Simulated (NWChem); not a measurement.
System meant: C$_{3}$H$_{5}$FSi; SMILES C#C[C@@H](F)[SiH3]

Input file for NWChem:

```
start job
memory heap 200 mb stack 900 mb global 1100 mb
geometry units angstroms noautosym nocenter noautoz
  C      0.780149    -2.361501     0.171881
  C      0.178227    -1.337999    -0.124192
  C     -0.484283    -0.085844    -0.448899
  F     -1.716240     0.045025     0.218970
  Si     0.602530     1.426149     0.066903
  H      1.303850    -3.272581     0.425896
  H     -0.683907    -0.039918    -1.545304
  H     -0.147090     2.682781    -0.273788
  H      0.846784     1.350515     1.544320
  H      1.901298     1.381471    -0.688231
end
basis spherical
  C library 6-31g*
  F library 6-31g*
  Si library 6-31g*
  H library 6-31g*
end
dft
  xc xtpss03 ctpss03
  iterations 150
end
property
  shielding
end
task dft property
```

End of the output:

```
 Vector   26  Occ=0.000000D+00  E= 1.657619D-02
              MO Center=  4.6D-01, -1.5D-01, -1.3D-01, r^2= 5.7D+00
   Bfn.  Coefficient  Atom+Function         Bfn.  Coefficient  Atom+Function
  ----- ------------  ---------------      ----- ------------  ---------------
    34      0.814725   3 C  s                68      0.702758   5 Si py
    78     -0.512750   7 H  s                80     -0.494865   8 H  s
     9      0.353572   1 C  pz               23     -0.309031   2 C  pz
    69      0.287814   5 Si pz               19     -0.245594   2 C  pz
    62      0.238730   5 Si s                 5      0.233899   1 C  pz

 center of mass
 --------------
 x =  -0.14629272 y =  -0.05476592 z =   0.01451394

 moments of inertia (a.u.)
 ------------------
         631.019573698756          10.593513559713           1.224287742004
          10.593513559713         329.233959288014           1.703681971842
           1.224287742004           1.703681971842         892.155847864351

     Multipole analysis of the density
     ---------------------------------

     L   x y z        total         alpha         beta         nuclear
     -   - - -        -----         -----         ----         -------
     0   0 0 0     -0.000000    -23.000000    -23.000000     46.000000

     1   1 0 0      0.510903      1.148580      1.148580     -1.786258
     1   0 1 0     -0.089539      0.180566      0.180566     -0.450671
     1   0 0 1     -0.300821     -0.115456     -0.115456     -0.069910

     2   2 0 0    -28.882717    -91.867107    -91.867107    154.851496
     2   1 1 0     -1.583168      2.359316      2.359316     -6.301801
     2   1 0 1      1.126482     -0.882715     -0.882715      2.891913
     2   0 2 0    -24.458665   -180.747304   -180.747304    337.035944
     2   0 1 1     -0.812826      0.869147      0.869147     -2.551119
     2   0 0 2    -27.000221    -26.848669    -26.848669     26.697116

          -----------------------------------------
          Chemical Shielding Tensors (GIAO, in ppm)
          -----------------------------------------

 ------------------------------------------------------------------------
  xtpss03: d2 not coded                    0
 ------------------------------------------------------------------------
 ------------------------------------------------------------------------
  current input line :
    28: task dft property
 ------------------------------------------------------------------------
 ------------------------------------------------------------------------
 This error has not yet been assigned to a category
 ------------------------------------------------------------------------
 For more information see the NWChem manual at https://nwchemgit.github.io

0: xtpss03: d2 not coded:Received an Error in Communication
```

Find the fault in this run and fix the input.

The program stopped with an error. Cause: this functional's second derivatives, which shieldings need, aren't coded here; the fix takes a hybrid GGA instead. This input runs:
```
start job
memory heap 200 mb stack 900 mb global 1100 mb
geometry units angstroms noautosym nocenter noautoz
  C      0.780149    -2.361501     0.171881
  C      0.178227    -1.337999    -0.124192
  C     -0.484283    -0.085844    -0.448899
  F     -1.716240     0.045025     0.218970
  Si     0.602530     1.426149     0.066903
  H      1.303850    -3.272581     0.425896
  H     -0.683907    -0.039918    -1.545304
  H     -0.147090     2.682781    -0.273788
  H      0.846784     1.350515     1.544320
  H      1.901298     1.381471    -0.688231
end
basis spherical
  * library 6-31g*
end
dft
  xc pbe0
  iterations 150
end
property
  shielding
end
task dft property
```
It converges to -506.16971 Ha (PBE0/6-31G* (spherical d), GIAO).
